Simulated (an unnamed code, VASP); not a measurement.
# InPCl2 (honeycomb InP sheet capped with Cl on both sides) in two plane-wave programs

Aim: how closely do two programs agree when they are given the same cell, functional and k mesh? The structure shown is the end of the unnamed-code relaxation below.

Method: plane waves, with VASP 6.6.1 beside it; PBE, in the unnamed code.

### 1. The starting structure

The cell holds 4 atoms: 1 In, 1 P and 2 Cl. Its edges and angles: a = 4.322 Å, b = 4.322 Å, c = 18.130 Å, α = 90.0°, β = 90.0°, γ = 120.0°. As first built, before any earlier steps moved the atoms or strained the cell (in the runner's words): own sheet built from covalent radii; start for a relaxation. Vacuum lies along c.

### 2. The unnamed code: relaxation, PBE

The unnamed code runs on its default PAW (the set named soft_2) files.

This run makes the geometry at which the two programs are then compared.

The input, input.yaml:

```yaml
crystal:
  lattice:
    - [4.395012, 0.0, 0.0]
    - [-2.197506, 3.806192, 0.0]
    - [0.0, 0.0, 18.13]
  atoms:
    - { symbol: In, position: [0.33333333, 0.66666667, 0.5117209] }
    - { symbol: P, position: [0.66666667, 0.33333333, 0.47862659] }
    - { symbol: Cl, position: [0.33333333, 0.66666667, 0.64630447] }
    - { symbol: Cl, position: [0.66666667, 0.33333333, 0.36334804] }
kpoints:
  mp_grid: { grid: [5, 5, 1] }
scf:
  occupations: { method: fermi_dirac, width: 0.05 }
  max_iter: 100
hamiltonian:
  xc: pbe
relax:
  adjacent_minimum: "off"
  f_tol: 0.05
  max_steps: 40
  cell: { fix: [c, alpha, beta] }
```

Command:

```console
$ dft run input.yaml --threads 4 --pin off --max-ram 10240MiB --backend cpu --events-out ev --progress --plain --runs-dir out
```

Numbers of over 12 decimals in the logs are rounded to 6 here.

Log:

```text
Engine: dft, aarch64-unknown-linux-gnu
Pseudopotentials: kind: paw
Pseudopotential: In, paw, valence charge 13, recommended cutoff 420 eV (normal), In.paw
Pseudopotential: P, paw, valence charge 5, recommended cutoff 420 eV (normal), P.paw
Pseudopotential: Cl, paw, valence charge 7, recommended cutoff 420 eV (normal), Cl.paw
Functional definition: PBE
  parameter kappa = 0.804
  parameter beta = 0.066725
  exchange = pbe_x(kappa = kappa, mu = beta*pi^2/3)
  correlation = pbe_c(beta = beta)
Crystal: 4 atoms, lattice volume = 303.283 Å³
Basis set: ecut = 420 eV, 5959 PW (Γ), exchange–correlation on 60×60×250 points (8 copies of the dense FFT grid, shifted against one another)
Bands: 20, of which v1, the nominal top of the filled ones, is band 16 counted from 1 (15 counted from 0)
Symmetry: 6 space group operations
Space group: P3m1 (ITA 156), of the structure as read, at distance tolerance 6.7e-5 Å
k-points: 5 of 25 (time reversal used)
Non-local potential: In, projectors of the file, l = 0: 2, l = 1: 2, l = 2: 2, l = 3: 2
Non-local potential: P, projectors of the file, l = 0: 2, l = 1: 2, l = 2: 2
Non-local potential: Cl, projectors of the file, l = 0: 2, l = 1: 2, l = 2: 2
PAW form: soft (Blöchl's): semilocal exchange-correlation on the pseudo side does not see the compensation charge
PAW one-centre angular grid: In, 590 points (default); XC on 64 Gauss nodes
PAW one-centre angular grid: P, 110 points (default); XC on 64 Gauss nodes
PAW one-centre angular grid: Cl, 110 points (default); XC on 64 Gauss nodes
Initial density: superposition of atomic densities (neutral atoms: chi_scale 0, normalization atom), corrected by the library's trained network
Initial wavefunctions: pseudopotential atomic-orbital guess
Functional: x = pbe(κ = 0.804, μ = 0.219515), c = pbe(β = 0.066725)
SCF iter   1: F=—  HF=-8514.592956 eV  |F-HF|=—  |Δ(HF+E_count)|=         —  Δρ=1.85e-3  dr2=2.49e-2  ethr=1.77e-3  ⟨swp⟩=7.8  Hψ=634  notcnv=0
preconditioner: auto → Resta (q_TF=auto, 1.875 Å⁻¹)  ε∞=2.0  [insulator: Δε(μ)=0.481 eV  Ē_g=11.882 eV  σ=0.050 eV  W_gap=0.98  n_scr=40 (ndim 8)  ℏωp=12.1 eV  f_vac=0.573  D(μ)=0.05/eV (n_scr^D=0)  ε∞_Penn≈2.0  vacuum switching on, ρ_ref=1.0e-2 e/Å³]
SCF iter   2: F=—  HF=-8514.588939 eV  |F-HF|=—  |Δ(HF+E_count)|=   4.02e-3  Δρ=8.28e-4  dr2=2.53e-3  ethr=7.77e-5  ⟨swp⟩=2.0  Hψ=193  notcnv=0
SCF iter   3: F=—  HF=-8514.589104 eV  |F-HF|=—  |Δ(HF+E_count)|=   1.65e-4  Δρ=3.79e-4  dr2=6.21e-4  ethr=7.90e-6  ⟨swp⟩=2.0  Hψ=136  notcnv=0
SCF iter   4: F=—  HF=-8514.589383 eV  |F-HF|=—  |Δ(HF+E_count)|=   2.79e-4  Δρ=1.34e-4  dr2=1.25e-4  ethr=1.94e-6  ⟨swp⟩=2.0  Hψ=140  notcnv=0
SCF iter   5: F=—  HF=-8514.589396 eV  |F-HF|=—  |Δ(HF+E_count)|=   1.27e-5  Δρ=4.54e-5  dr2=1.40e-5  ethr=3.90e-7  ⟨swp⟩=2.2  Hψ=133  notcnv=0
SCF iter   6: F=—  HF=-8514.589436 eV  |F-HF|=—  |Δ(HF+E_count)|=   3.95e-5  Δρ=2.00e-5  dr2=9.92e-7  ethr=4.36e-8  ⟨swp⟩=2.2  Hψ=145  notcnv=0
SCF iter   7: F=-8514.589437 eV  HF=-8514.589437 eV  |F-HF|=1.13e-7  |Δ(HF+E_count)|=   1.58e-6  Δρ=4.30e-6  dr2=6.42e-8  ethr=3.13e-10  ⟨swp⟩=3.8  Hψ=511  notcnv=0
SCF 1 converged in 7 iterations: F = -8514.589437 eV  dr2 = 6.42e-8
  greatest PAW one-centre occupation: 0.982 electrons in one spin orbital (limit 2), on the In atom at site 0 (counted from 0), in its partial waves of l = 2
relax step   1: F+E_penalty+E_count = -8514.58943728 eV  Δ(F+E_penalty+E_count) = +0.000e0 eV  max|allowed force component| = 1.512e0 eV/Å  Δτ_max = 0.0000 Å  P = -0.281 GPa  Ω = 303.283 Å³  fix = [c, alpha, beta]  reactions: c -0.796 GPa  (7 SCF iters, dr2 threshold 1.00e-7 eV, accepted)
[...]
relax step   3: F+E_penalty+E_count = -8514.69585335 eV  Δ(F+E_penalty+E_count) = -5.639e-2 eV  max|allowed force component| = 1.218e-1 eV/Å  Δτ_max = 0.0873 Å  P = -0.162 GPa  Ω = 297.791 Å³  energy of the carried Pulay correction = +2.318e-4 eV  fix = [c, alpha, beta]  reactions: c -0.183 GPa  (7 SCF iters, dr2 threshold 4.00e-7 eV, accepted)
[...]
relax step   4: F+E_penalty+E_count = -8514.69805874 eV  Δ(F+E_penalty+E_count) = -2.205e-3 eV  max|allowed force component| = 6.640e-2 eV/Å  Δτ_max = 0.0055 Å  P = -0.075 GPa  Ω = 295.683 Å³  energy of the carried Pulay correction = +3.219e-4 eV  fix = [c, alpha, beta]  reactions: c -0.066 GPa  (5 SCF iters, dr2 threshold 4.00e-7 eV, accepted)
[...]
relax step   5: F+E_penalty+E_count = -8514.69887262 eV  Δ(F+E_penalty+E_count) = -8.139e-4 eV  max|allowed force component| = 1.546e-2 eV/Å  Δτ_max = 0.0072 Å  P = -0.009 GPa  Ω = 293.328 Å³  energy of the carried Pulay correction = +4.233e-4 eV  fix = [c, alpha, beta]  reactions: c -0.035 GPa  (5 SCF iters, dr2 threshold 2.76e-7 eV, accepted)
[...]
relax step   6: F+E_penalty+E_count = -8514.69848061 eV  Δ(F+E_penalty+E_count) = +3.920e-4 eV  max|allowed force component| = 1.537e-2 eV/Å  Δτ_max = 0.0000 Å  P = -0.009 GPa  Ω = 293.328 Å³  fix = [c, alpha, beta]  reactions: c -0.034 GPa  stress off target by 3.63e-3 GPa on what of the cell is left free  SCF on the basis re-selected at this cell (its energy is not comparable with the rows above)  (7 SCF iters)
basis re-selected at this cell: Δ(F+E_penalty+E_count) = +3.920e-4 eV, ΔP = -0.001 GPa vs the last step (what re-selecting the basis moved, of the pressure what is left beyond the Pulay correction that the steps carried, after the strain that the cell walked since its last selection, with what the two solves' SCF thresholds leave and, on support functions, any second-order correction that the steps lacked; it is no m [...]
SCF converged after 7 iterations
Free energy (F): -8514.698481 eV
Harris-Foulkes:  -8514.698481 eV  (|F-HF|=9.09e-12)
Internal energy: -8514.698478 eV  (E = F + TS)
E sigma→0 (E₀):  -8514.698479 eV
Entropy (-TS):   -0.000003 eV (-0.001 meV/atom)
Fermi energy:    -2.298459 eV
--- Per-component energies (eV) ---
  E_band       = -348.049701
  E_kinetic    = 632.528155
  E_local      = -9603.588994  (includes V_loc(G=0)·N_el)
  E_nonlocal   = 458.511696
  E_hartree    = 4435.722365
  E_xc         = -488.449918
  E_vxc        = -400.601066  (∫ρ·V_xc dr)
  E_paw        = -6043.863738  (= ΣΔE_a)
  E_vpaw       = -306.344289  (= ΣTr[D̂ρ^β])
  E_aug_tail   = 0.000210  (compensation charges beyond the density's cutoff)
  E_ewald      = 2094.441746
  E_smearing   = -0.000003  (= −TS)
  E_closure    = -0.000000  (closes the sum)
  Σ components = -8514.698481   (vs F -8514.698481, Δ=0.00e0)
--- Forces (eV/Å), atoms counted from 1 ---
  atom   1  In     0.00000000     0.00000000     0.00976464
  atom   2  P     -0.00000000    -0.00000000     0.00414820
  atom   3  Cl     0.00000000     0.00000000    -0.01537040
  atom   4  Cl     0.00000000     0.00000000     0.00145746
  max |Σ_I F_I| component: 9.85e-8 eV/Å
--- Stress (GPa, compression-positive) ---
        0.003629       0.000000       0.000000
        0.000000       0.003629       0.000000
        0.000000       0.000000      -0.034419
  P = ⅓ Tr σ = -0.0091 GPa (-0.091 kbar)
--- Relaxed structure (5 steps of the walk, 5 accepted, 1 SCFs on fresh bases) ---
  F+E_penalty+E_count = -8514.69848061 eV   max|allowed force component| = 1.537e-2 eV/Å   (the final SCF, on the basis selected at the relaxed cell)
  cell:  # Å, volume = 293.3276 Å³
    - [4.322273, 0, 0]
    - [-2.161137, 3.743199, 0]
    - [0, 0, 18.13]
  atoms:
    - { symbol: In, position: [0.333333, 0.666667, 0.518295] }
    - { symbol: P, position: [0.666667, 0.333333, 0.474247] }
    - { symbol: Cl, position: [0.333333, 0.666667, 0.647655] }
    - { symbol: Cl, position: [0.666667, 0.333333, 0.359803] }
```

It took 4.7 s on 4 threads of Arm Neoverse V2, shared host; peak memory 0.51 GiB.

### 3. VASP: single point, PBE

The same cell, functional, mesh and smearing now go to VASP, with its own data sets.

Lines of VASP's logs that name or quote its potential files are left out.

The input, INCAR:

```
SYSTEM = InPCl2
PREC = Accurate
ENCUT = 500
EDIFF = 1E-06
NELM = 120
ISMEAR = -1
SIGMA = 0.05
LREAL = .FALSE.
ALGO = Normal
GGA = PE
NBANDS = 22
LORBIT = 11
LWAVE = .FALSE.
LCHARG = .FALSE.
ISIF = 2
LASPH = .TRUE.
GGA_COMPAT = .FALSE.
EFERMI = MIDGAP
```

The input, POSCAR:

```
InPCl2
1.0
    4.3222734653      0.0000000000      0.0000000000
   -2.1611367326      3.7431986230      0.0000000000
    0.0000000000      0.0000000000     18.1300000000
In P Cl
1 1 2
Direct
    0.3333333333      0.6666666667      0.5182948023
    0.6666666667      0.3333333333      0.4742473837
    0.3333333333      0.6666666667      0.6476548766
    0.6666666667      0.3333333333      0.3598029374
```

The input, KPOINTS:

```
Automatic mesh
0
Gamma
5 5 1
0 0 0
```

Potentials, in the order of the species: In_d, P and Cl (PBE family, release 64).

Command:

```console
$ mpirun -np 1 vasp_std
```

Log:

```text
[banner, memory and clock lines left out]
running    1 mpi-ranks, on    1 nodes
 distrk:  each k-point on    1 cores,    1 groups
 distr:  one band on    1 cores,    1 groups

 POSCAR found type information on POSCAR InP Cl
 POSCAR found :  3 types and       4 ions
 LDA part: xc-table for (Slater+PW92), standard interpolation
 POSCAR, INCAR and KPOINTS ok, starting setup
 FFT: planning ... GRIDC
 FFT: planning ... GRID_SOFT
 FFT: planning ... GRID
 WAVECAR not read
 entering main loop
       N       E                     dE             d eps       ncg     rms          rms(c)
DAV:   1     0.274349144134E+03    0.27435E+03   -0.11966E+04   220   0.112E+03
DAV:   2     0.233274047339E+02   -0.25102E+03   -0.24103E+03   304   0.266E+02
DAV:   3    -0.128053039914E+02   -0.36133E+02   -0.35737E+02   268   0.111E+02
DAV:   4    -0.143815424538E+02   -0.15762E+01   -0.15718E+01   264   0.335E+01
DAV:   5    -0.144434809251E+02   -0.61938E-01   -0.61909E-01   314   0.538E+00    0.967E+00
DAV:   6    -0.138789556120E+02    0.56453E+00   -0.74161E-01   360   0.132E+01    0.619E+00
DAV:   7    -0.137973965419E+02    0.81559E-01   -0.55732E-01   326   0.102E+01    0.131E+00
DAV:   8    -0.137865051135E+02    0.10891E-01   -0.15538E-01   348   0.476E+00    0.750E-01
DAV:   9    -0.137865492418E+02   -0.44128E-04   -0.15959E-02   280   0.710E-01    0.403E-01
DAV:  10    -0.137862409299E+02    0.30831E-03   -0.19928E-03   328   0.887E-01    0.161E-01
DAV:  11    -0.137866674544E+02   -0.42652E-03   -0.18386E-03   296   0.384E-01    0.723E-02
DAV:  12    -0.137869049026E+02   -0.23745E-03   -0.13889E-04   292   0.769E-02    0.497E-02
DAV:  13    -0.137872240074E+02   -0.31910E-03   -0.84134E-05   326   0.114E-01    0.217E-02
DAV:  14    -0.137874792082E+02   -0.25520E-03   -0.62759E-05   306   0.562E-02    0.135E-02
DAV:  15    -0.137876199470E+02   -0.14074E-03   -0.23280E-05   262   0.264E-02    0.869E-03
DAV:  16    -0.137877088344E+02   -0.88887E-04   -0.91486E-06   228   0.201E-02    0.532E-03
DAV:  17    -0.137877770218E+02   -0.68187E-04   -0.73259E-06   222   0.160E-02    0.604E-03
DAV:  18    -0.137878343142E+02   -0.57292E-04   -0.50536E-06   210   0.879E-03    0.220E-03
DAV:  19    -0.137878626688E+02   -0.28355E-04   -0.18782E-06   224   0.482E-03    0.124E-03
DAV:  20    -0.137878722682E+02   -0.95993E-05   -0.29091E-07   188   0.351E-03    0.755E-04
DAV:  21    -0.137878753070E+02   -0.30388E-05   -0.18981E-07   182   0.190E-03    0.111E-03
DAV:  22    -0.137878758716E+02   -0.56467E-06   -0.39699E-08   194   0.146E-03
   1 F= -.13787876E+02 E0= -.13787874E+02  d E =-.334091E-05
```

From OUTCAR (step 3):

```text
ion  position               nearest neighbor table
   1  0.333  0.667  0.518-   3 2.35   2 2.62   2 2.62   2 2.62
   2  0.667  0.333  0.474-   4 2.07   1 2.62   1 2.62   1 2.62
   3  0.333  0.667  0.648-   1 2.35
   4  0.667  0.333  0.360-   2 2.07

  LATTYP: Found a hexagonal cell.
 ALAT       =     4.3222734653
 C/A-ratio  =     4.1945518130

 Subroutine GETGRP returns: Found  6 space group operations
 (whereof  6 operations were pure point group operations)

The static configuration has the point symmetry C_3v.

 Found      5 irreducible k-points:

   k-points           NKPTS =      5   k-points in BZ     NKDIM =      5   number of bands    NBANDS=     22

   dimension x,y,z NGX =    32 NGY =   32 NGZ =  140
   dimension x,y,z NGXF=    64 NGYF=   64 NGZF=  280

   ENCUT  =  500.0 eV  36.75 Ry    6.06 a.u.   7.88  7.88 33.06*2*pi/ulx,y,z

   NELECT =      32.0000    total number of electrons

 k-points in reciprocal lattice and weights: Automatic mesh
   0.00000000  0.00000000  0.00000000       0.040
   0.20000000 -0.00000000  0.00000000       0.240
   0.40000000 -0.00000000  0.00000000       0.240
   0.20000000  0.20000000  0.00000000       0.240
   0.40000000  0.20000000  0.00000000       0.240

 average (electrostatic) potential at core
       1-103.9177       2 -92.0453       3 -97.2635       4 -99.0839

 E-fermi :  -2.8168

 k-point     1 :       0.0000    0.0000    0.0000
  band No.  band energies     occupation
    ...
     12      -5.9720      2.00000
     13      -4.2799      2.00000
     14      -4.2799      2.00000
     15      -3.3646      1.99997
     16      -3.3646      1.99997
     17      -2.3049      0.00007
     18      -1.0728      0.00000
     19       1.3445      0.00000
     20       1.3445      0.00000
     21       2.2041      0.00000
    ...

 k-point     2 :       0.2000   -0.0000    0.0000
  band No.  band energies     occupation
    ...
     12      -6.1518      2.00000
     13      -4.7804      2.00000
     14      -4.4154      2.00000
     15      -4.2677      2.00000
     16      -3.6010      2.00000
     17      -1.0490      0.00000
     18      -0.8239      0.00000
     19       1.1770      0.00000
     20       2.2155      0.00000
     21       2.5032      0.00000
    ...

 k-point     3 :       0.4000   -0.0000    0.0000
  band No.  band energies     occupation
    ...
     12      -6.5375      2.00000
     13      -5.1454      2.00000
     14      -4.7198      2.00000
     15      -4.6472      2.00000
     16      -3.8440      2.00000
     17      -1.0229      0.00000
     18      -0.3858      0.00000
     19       1.4107      0.00000
     20       3.4709      0.00000
     21       3.5517      0.00000
    ...

  Total       -0.0367519     -0.0367519     -0.3347715     -0.0000000      0.0000000      0.0000000
  in kB       -0.2007416     -0.2007416     -1.8285471     -0.0000000      0.0000000      0.0000000
  external PRESSURE =      -0.7433434 kB  Pullay stress =       0.0000000 kB

  energy-cutoff  :      500.00
  volume of cell :      293.33
      direct lattice vectors                 reciprocal lattice vectors
     4.322273465  0.000000000  0.000000000     0.231359725  0.133575599  0.000000000
    -2.161136733  3.743198623  0.000000000     0.000000000  0.267151199  0.000000000
     0.000000000  0.000000000 18.130000000     0.000000000  0.000000000  0.055157198

 POSITION                                       TOTAL-FORCE (eV/Angst)
 -----------------------------------------------------------------------------------
     -0.00000      2.49547      9.39668         0.000000     -0.000000      0.031152
      2.16114      1.24773      8.59811        -0.000000      0.000000     -0.093750
     -0.00000      2.49547     11.74198         0.000000      0.000000     -0.031936
      2.16114      1.24773      6.52323        -0.000000      0.000000      0.094535
 -----------------------------------------------------------------------------------
    total drift:                                0.000000     -0.000000      0.000011

  FREE ENERGIE OF THE ION-ELECTRON SYSTEM (eV)
  ---------------------------------------------------
  free  energy   TOTEN  =       -13.7878758716 eV

  energy  without entropy=      -13.7878725307  energy(sigma->0) =      -13.78787420

 total charge
# of ion       s       p       d       tot
------------------------------------------
    1        0.812   0.692   9.913  11.417
    2        1.046   1.390   0.000   2.436
    3        1.606   3.484   0.000   5.090
    4        1.608   3.483   0.000   5.091
--------------------------------------------------
tot          5.072   9.050   9.913  24.034

[... 2 further parts left out ...]
```

The gap is read on the k-mesh alone, so it is an upper bound where the band edges lie off the mesh.

### 4. Side by side

Known differences besides the potentials themselves: the cutoff is 420 eV in the unnamed code and 500 eV in VASP; the unnamed code's pressure holds a Pulay correction, VASP's none. Total energies have different zeros and are not compared.

Both answers:

| quantity | unnamed code | VASP | difference |
| --- | --- | --- | --- |
| pressure (GPa) | -0.01 | -0.07 | +0.07 |
| gap on the k mesh (eV) | 1.068 | 1.060 | +0.008 |

Forces (eV/Å; atoms numbered as in POSCAR):

| atom | unnamed code x, y, z | VASP x, y, z |
| --- | --- | --- |
| In1 | 0.000, 0.000, 0.010 | 0.000, 0.000, 0.031 |
| P2 | 0.000, 0.000, 0.004 | 0.000, 0.000, -0.094 |
| Cl3 | 0.000, 0.000, -0.015 | 0.000, 0.000, -0.032 |
| Cl4 | 0.000, 0.000, 0.001 | 0.000, 0.000, 0.095 |

The forces differ by 40 meV/Å r.m.s., where the r.m.s. force is 0.005 eV/Å in the unnamed code and 0.041 eV/Å in VASP: the atoms lie near their places of rest in the unnamed code, so a percentage would say little (all taken over all components). A gap on the mesh is an upper bound, since the band edges may lie between its points. Where the cell holds vacuum, a pressure given here is an average over it and none of the material.

### 5. Summary of results

```json
{
  "r.m.s. force difference (single point, PBE)": "40 meV/Å"
}
```

What this shows: The r.m.s. force difference is 40 meV/Å (single point, PBE), beyond the 12 meV/Å picked in this series as the mark of a large difference. What causes the difference of the single point, PBE pair stays open here. Such differences can come from data sets, numerical settings and the points named under the comparisons, not from the functional's error against experiment.

[Lines on the potential files, build, host, timing and source positions are cut from VASP's logs without a mark.]

[Logs are printed without paths, hosts, clocks, repeated set-up lines and the standing remarks that a program may print on its own settings, such as how far it seeks lower states.]

[Hosts, paths, dates, database ids (printed as entryN), source tags and the programs' standing remarks are cut or masked in the printed files.]

[VASP runs that did not converge can be left out without a line of their own.]
